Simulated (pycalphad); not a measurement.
An equivalent pycalphad script:

```python
from pycalphad import Database, equilibrium, calculate, variables as v
import numpy as np
db = Database('COST507.tdb')
comps = ['AL', 'TA', 'VA']
phases = ['AL3M_D022', 'AL3TA2_H', 'AL3TA2_L', 'BCC_A2', 'FCC_A1', 'LIQUID', 'SIGMA']
eq = equilibrium(db, comps, phases, {v.X('TA'): 0.196, v.T: np.arange(1850, 499, -75), v.P: 101325, v.N: 1}, output=['HM', 'SM'])
```

Computed with pycalphad from the COST 507 light-alloy database (1999), at 1 atm. The data set is of 1999 and partly superseded. Phase fractions are per mole of atoms. Kinetics are ignored, which matters at the lower temperatures.

Results at three of the temperatures:

```
T = 1700.00 K, P = 101325 Pa, N = 1 mol of atoms
G = -115807 J/mol, H = 20159 J/mol, S = 79.98 J/(mol K)  (SER reference)
chemical potentials (J/mol): Al -101287, Ta -175370
phase             fraction      x(Al)      x(Ta)
AL3M_D022           0.7286     0.7500     0.2500
LIQUID              0.2714     0.9490     0.0510
```

```
T = 1175.00 K, P = 101325 Pa, N = 1 mol of atoms
G = -77031 J/mol, H = 2275 J/mol, S = 67.49 J/(mol K)  (SER reference)
chemical potentials (J/mol): Al -56031, Ta -163173
phase             fraction      x(Al)      x(Ta)
AL3M_D022           0.7829     0.7500     0.2500
LIQUID              0.2171     0.9988     0.0012
```

```
T = 575.00 K, P = 101325 Pa, N = 1 mol of atoms
G = -43306 J/mol, H = -18336 J/mol, S = 43.43 J/(mol K)  (SER reference)
chemical potentials (J/mol): Al -18841, Ta -143663
phase             fraction      x(Al)      x(Ta)
AL3M_D022           0.7840     0.7500     0.2500
FCC_A1              0.2160     1.0000   2.11e-05
```

Changes of the phase set, refined by bisection:

```
T (K)        phases above        phases below
-----  ------------------  ------------------
934.0  AL3M_D022 + LIQUID  AL3M_D022 + FCC_A1
```

Database names, with the compositions (at.%) that they take in these runs: AL3M_D022: Al 75 Ta 25. FCC_A1 is fcc.
